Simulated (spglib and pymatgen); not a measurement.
Space group P4/nmm, origin choice 1 (No. 129); a = b = 4.3491 Å, c = 8.2080 Å, α = β = γ = 90.00°

| atom | site | symmetry | x | y | z |
|---|---|---|---|---|---|
| Tb | 2c | 4mm | 0.0000 | 0.5000 | 0.3494 |
| Sc | 2a | -4m2 | 0.0000 | 0.0000 | 0.0000 |
| Sb | 2c | 4mm | 0.5000 | 0.0000 | 0.2647 |

### Question
Expand the sites to the full conventional cell.

### Answer
6 atoms, in fractional coordinates:

| atom | x | y | z |
|---|---|---|---|
| Tb | 0.0000 | 0.5000 | 0.3494 |
| Tb | 0.5000 | 0.0000 | 0.6506 |
| Sc | 0.0000 | 0.0000 | 0.0000 |
| Sc | 0.5000 | 0.5000 | 0.0000 |
| Sb | 0.0000 | 0.5000 | 0.7353 |
| Sb | 0.5000 | 0.0000 | 0.2647 |

The structure is the DFT-relaxed one (GGA, GGA+U or r2SCAN) of Materials Project entry mp-1071036. Analysis: spglib and pymatgen, 0.01 Å.
